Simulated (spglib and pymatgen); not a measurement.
An unreduced description of a crystal follows.

```
CELL_PARAMETERS angstrom
     -5.28274     5.28274     0.00000
      5.28274     0.00000     5.28274
     10.56549     5.28274     5.28274
ATOMIC_POSITIONS crystal
  Al 0.51794 0.69965 0.59680
  Al 0.01794 0.19965 0.59680
  Al 0.01794 0.69965 0.09680
  Al 0.01794 0.69965 0.59680
  Se 0.24091 0.42262 0.35581
  Se 0.77695 0.42262 0.35581
  Se 0.25893 0.44064 0.83779
  Se 0.25893 0.97668 0.83779
  Se 0.77695 0.95866 0.35581
  Se 0.25893 0.90460 0.37383
  Se 0.77695 0.49470 0.81977
  Se 0.79497 0.97668 0.83779
  Zn 0.39294 0.57465 0.97180
  Zn 0.64294 0.82465 0.22180
```

Task: Find the space group, the conventional cell and the occupied Wyckoff positions.

Result: Cubic, point group m-3m, Pearson symbol cF56, spinel structure; the primitive cell holds 14 atoms. Sites, in one of the equivalent choices of origin:

Space group Fd-3m, origin choice 1 (No. 227); a = 10.565 Å, b = 10.565 Å, c = 10.565 Å, α = 90.00°, β = 90.00°, γ = 90.00°

| atom | site | symmetry | x | y | z |
|---|---|---|---|---|---|
| Al | 16d | .-3m | 0.6250 | 0.6250 | 0.6250 |
| Zn | 8a | -43m | 0.0000 | 0.0000 | 0.0000 |
| Se | 32e | .3m | 0.3840 | 0.3840 | 0.3840 |

The structure is the DFT-relaxed one (GGA, GGA+U or r2SCAN) of Materials Project entry mp-1104860. Analysis: spglib and pymatgen, 0.01 Å.
